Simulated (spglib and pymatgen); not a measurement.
# Sr₅(BiO₄)₃ structure problem

This cell was written in a non-standard basis with a shifted origin.

```xyz
20
Lattice="5.9622 0.0000 0.0000 5.9634 6.1347 0.0000 0.0247 0.0427 8.5050" Properties=species:S:1:pos:R:3 pbc="T T T"
Bi     5.5429     2.4037     4.2085
Bi     5.5553     2.4250     8.4611
Bi     8.5247     5.4710     4.2085
O      0.8513     0.6259     3.7306
O      6.1703     2.1622     6.3289
O      3.8110     1.0720     4.7435
O      4.9156     2.6451     2.0882
O      4.5360     4.1810     8.0205
O      7.2749     3.7353     3.6736
O      3.8350     1.3451     8.0622
O      4.2724     4.1814     4.6865
O      7.2509     3.4622     0.3549
O      6.5498     0.6263     0.3966
O      9.1505     5.7250     2.2634
O      7.8989     5.2170     6.1537
Sr     5.6052     5.1595     2.0389
Sr     2.4630     2.0737     2.0228
Sr     2.6607     2.7336     6.3943
Sr     8.5370     5.4923     8.4611
Sr    11.4441     5.7825     6.3782
```

Task: Find the space group, the conventional cell and the occupied Wyckoff positions.

Result: Triclinic, point group -1, Pearson symbol aP20; the primitive cell holds 20 atoms. Sites, in one of the equivalent choices of origin:

Space group P-1 (No. 2); a = 5.962 Å, b = 6.135 Å, c = 8.505 Å, α = 89.71°, β = 89.83°, γ = 89.99°

```json
[
 {"atom": "Sr", "site": "1a", "symmetry": "-1", "x": "0.0000", "y": "0.0000", "z": "0.0000"},
 {"atom": "Sr", "site": "2i", "symmetry": "1", "x": "0.0155", "y": "0.5520", "z": "0.7570"},
 {"atom": "Sr", "site": "2i", "symmetry": "1", "x": "0.4886", "y": "0.0490", "z": "0.7551"},
 {"atom": "Bi", "site": "1h", "symmetry": "-1", "x": "0.5000", "y": "0.5000", "z": "0.5000"},
 {"atom": "Bi", "site": "1e", "symmetry": "-1", "x": "0.5000", "y": "0.5000", "z": "0.0000"},
 {"atom": "Bi", "site": "1b", "symmetry": "-1", "x": "0.0000", "y": "0.0000", "z": "0.5000"},
 {"atom": "O", "site": "2i", "symmetry": "1", "x": "0.1059", "y": "0.0430", "z": "0.2713"},
 {"atom": "O", "site": "2i", "symmetry": "1", "x": "0.2093", "y": "0.2825", "z": "0.5629"},
 {"atom": "O", "site": "2i", "symmetry": "1", "x": "0.2117", "y": "0.3243", "z": "0.9531"},
 {"atom": "O", "site": "2i", "symmetry": "1", "x": "0.7134", "y": "0.2106", "z": "0.4438"},
 {"atom": "O", "site": "2i", "symmetry": "1", "x": "0.6708", "y": "0.2134", "z": "0.0518"},
 {"atom": "O", "site": "2i", "symmetry": "1", "x": "0.3958", "y": "0.5411", "z": "0.2507"}
]
```

Structure: Materials Project mp-33444, relaxed with DFT. Worked out with spglib and pymatgen to 0.01 Å.
